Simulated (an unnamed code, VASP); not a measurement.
# Cross-check of SiC (Moissanite 3C) between VASP and the unnamed code, part 2 of 2

Wanted: the spread between two codes on one cell, functional and k mesh.

VASP 6.6.1 and the unnamed code.

So far. Step 4 (Side by side): The walks stopped with 0.00 GPa left in the unnamed code and 0.00 GPa in VASP; each walk ends within a tolerance, so the volume difference is uncertain by about these residues over the bulk modulus, most in soft cells.

## 5. VASP: relaxation of cell and atoms, r2SCAN with rVV10

Level of this step: r2SCAN with rVV10; plane waves and PAW (Si, C) (VASP).

The relaxed volume is the usual yardstick between codes: its relative difference is about their pressure difference at one cell divided by the bulk modulus.

INCAR

```
SYSTEM = SiC
PREC = Accurate
ENCUT = 560
EDIFF = 1E-06
NELM = 100
ISMEAR = -1
SIGMA = 0.05
LREAL = .FALSE.
ALGO = Normal
METAGGA = R2SCAN
LUSE_VDW = .TRUE.
IVDW_NL = 2
BPARAM = 11.95
CPARAM = 0.0093
LASPH = .TRUE.
NBANDS = 10
LORBIT = 11
LWAVE = .FALSE.
LCHARG = .FALSE.
KPAR = 2
IBRION = 2
NSW = 60
ISIF = 3
EDIFFG = -0.01
```

POSCAR

```
SiC
1.0
    0.0000000000      2.1790000000      2.1790000000
    2.1790000000      0.0000000000      2.1790000000
    2.1790000000      2.1790000000      0.0000000000
Si C
1 1
Direct
    0.0000000000      0.0000000000      0.0000000000
    0.2500000000      0.2500000000      0.2500000000
```

KPOINTS

```
Automatic mesh
0
Gamma
10 10 10
0 0 0
```

PAW data sets: Si and C (PBE family, release 64).

Command:

```bash
$ mpirun -np 2 vasp_std
```

Numbers of over 12 decimals in the logs are rounded to 6 here.

Log:

```text
[banner, memory and clock lines left out]
running    2 mpi-ranks, on    1 nodes
[...]
|                                                                             |
|               ----> ADVICE to this user running VASP <----                  |
|                                                                             |
|     You have switched on vdW-DFT.                                           |
|     This routine was written and supplied by Jiri Klimes. We recommend      |
|     that you carefully read and cite the following publications:            |
|       J. Klimes, D.R. Bowler, A. Michelides                                 |
|          J. Phys.: Cond Matt. 22 022201 (2010)                              |
|       J. Klimes, D.R. Bowler, A. Michelides                                 |
|          Phys. Rev. B. 83, 195131 (2011)                                    |
|     and references therein.                                                 |
|                                                                             |

[...]
DAV:   1    -0.192225223076E+02   -0.49532E-03   -0.72341E-03   952   0.610E-01    0.102E-01
Total rVV10 correction in eV:      0.1045897     9.4144870
Total rVV10 correction in eV:      0.1045897     9.4144870
DAV:   2    -0.192224895412E+02    0.32766E-04   -0.39336E-04  1004   0.118E-01    0.554E-02
Total rVV10 correction in eV:      0.1046925     9.4144870
Total rVV10 correction in eV:      0.1046925     9.4144870
DAV:   3    -0.192224786359E+02    0.10905E-04   -0.49521E-05   974   0.460E-02    0.147E-02
Total rVV10 correction in eV:      0.1047269     9.4144870
Total rVV10 correction in eV:      0.1047269     9.4144870
DAV:   4    -0.192224756897E+02    0.29462E-05   -0.51776E-06  1110   0.142E-02    0.772E-03
Total rVV10 correction in eV:      0.1047358     9.4144870
Total rVV10 correction in eV:      0.1047358     9.4144870
DAV:   5    -0.192224751956E+02    0.49409E-06   -0.20693E-07   490   0.333E-03
Total rVV10 correction in eV:      0.1047369     9.4144870
Total rVV10 correction in eV:      0.1047369     9.4144870
Total rVV10 correction in eV:      0.1047373     9.4144870
Total rVV10 correction in eV:      0.1047373     9.4144870
   3 F= -.19222475E+02 E0= -.19222475E+02  d E =-.357098E-03
[...]
reached required accuracy - stopping structural energy minimisation
```

Parts of OUTCAR (step 5):

```text
  Total        0.0000209      0.0000209      0.0000209      0.0000000      0.0000000      0.0000000
  in kB        0.0016230      0.0016230      0.0016230      0.0000000      0.0000000      0.0000000
  external PRESSURE =       0.0016230 kB  Pullay stress =       0.0000000 kB

 POSITION                                       TOTAL-FORCE (eV/Angst)
 -----------------------------------------------------------------------------------
      0.00000      0.00000      0.00000        -0.000000     -0.000000      0.000000
      1.08771      1.08771      1.08771         0.000000      0.000000     -0.000000
 -----------------------------------------------------------------------------------
    total drift:                               -0.000001     -0.000001     -0.000001

  FREE ENERGIE OF THE ION-ELECTRON SYSTEM (eV)
  ---------------------------------------------------
  free  energy   TOTEN  =       -19.2224751956 eV

  energy  without entropy=      -19.2224751949  energy(sigma->0) =      -19.22247520

[... 2 parts as in an earlier step ...]

[... 2 further parts left out ...]
[key lines of the parts left out:]
E-fermi :   8.9032
```

## 6. The unnamed code: relaxation of cell and atoms, r2SCAN with rVV10

The same cell, functional, mesh and smearing now go to the unnamed code, which takes its cutoff from its data sets.

input.yaml

```yaml
crystal:
  lattice:
    - [0.0, 2.179, 2.179]
    - [2.179, 0.0, 2.179]
    - [2.179, 2.179, 0.0]
  atoms:
    - { symbol: Si, position: [0.0, 0.0, 0.0] }
    - { symbol: C, position: [0.25, 0.25, 0.25] }
hamiltonian:
  xc: r2scan
  pseudopotentials: { kind: paw }
  dispersion: rvv10
kpoints:
  mp_grid: { grid: [10, 10, 10] }
scf:
  occupations: { method: fermi_dirac, width: 0.05 }
relax:
  f_tol: 0.01
  max_steps: 60
  cell: { stress_tol: 0.05 }
output:
  forces: true
  stress: true
  write_density: true
  write_potential: true
  elf: true
  volumetric_format: npy
```

Command:

```bash
$ dft run input.yaml --threads 4 --pin off --max-ram 9216MiB --backend cpu --events-out ev --progress --plain --runs-dir out
```

Log:

```text
[...]
Crystal: 2 atoms, lattice volume = 20.692 Å³
Basis set: ecut = 500 eV, 531 PW (Γ), exchange–correlation on 108×108×108 points (64 copies of the dense FFT grid, shifted against one another)
Bands: 8, of which v1, the nominal top of the filled ones, is band 4 counted from 1 (3 counted from 0)
Symmetry: 24 space group operations
[...]
-0.000000       0.000000       0.002008
  P = ⅓ Tr σ = 0.0020 GPa (0.020 kbar)
--- Band table (eV; the first three rows and the last of 47) ---
[...]
--- Relaxed structure (3 steps of the walk, 3 accepted, 1 SCFs on fresh bases) ---
[...]
cell:  # Å, volume = 20.6101 Å³
    - [0, 2.176122, 2.176122]
    - [2.176122, 0, 2.176122]
    - [2.176122, 2.176122, 0]
  atoms:
    - { symbol: Si, position: [0, 0, 0] }
    - { symbol: C, position: [0.25, 0.25, 0.25] }
[key lines of the parts left out:]
SCF converged after 4 iterations
Free energy (F): -890.745336 eV
Fermi energy:    10.266650 eV
```

The job ended after 3.4 s (4 threads of Intel Xeon Platinum 8488C (Sapphire Rapids), shared host; peak memory 0.46 GiB).

## 7. Side by side

Both answers:

| quantity | unnamed code | VASP | difference |
| --- | --- | --- | --- |
| volume (Å³) | 20.61 | 20.59 | +0.10 % |
| edge a after relaxation, in the typed setting (Å) | 3.078 | 3.076 | +0.03 % |

The walks stopped with 0.00 GPa left in the unnamed code and 0.00 GPa in VASP; each walk ends within a tolerance, so the volume difference is uncertain by about these residues over the bulk modulus, most in soft cells.

## 8. Outcome

* difference in volume (relaxation of cell and atoms, r2SCAN): 0.12 %
* difference in volume (relaxation of cell and atoms, r2SCAN with rVV10): 0.097 %

What this shows: The difference in volume is 0.12 % (relaxation of cell and atoms, r2SCAN), within the 1.2 % picked in this series as the mark of a large difference, as far as the stopping tolerances let one tell. Differences of this kind measure data sets and numerical settings, not the functional's error against experiment.

[Lines on the potential files, build, host, timing and source positions are cut from VASP's logs without a mark.]

[Logs are printed without paths, hosts, clocks, repeated set-up lines and the standing remarks that a program may print on its own settings, such as how far it seeks lower states.]

[Hosts, paths, dates, database ids (printed as entryN), source tags and the programs' standing remarks are cut or masked in the printed files.]
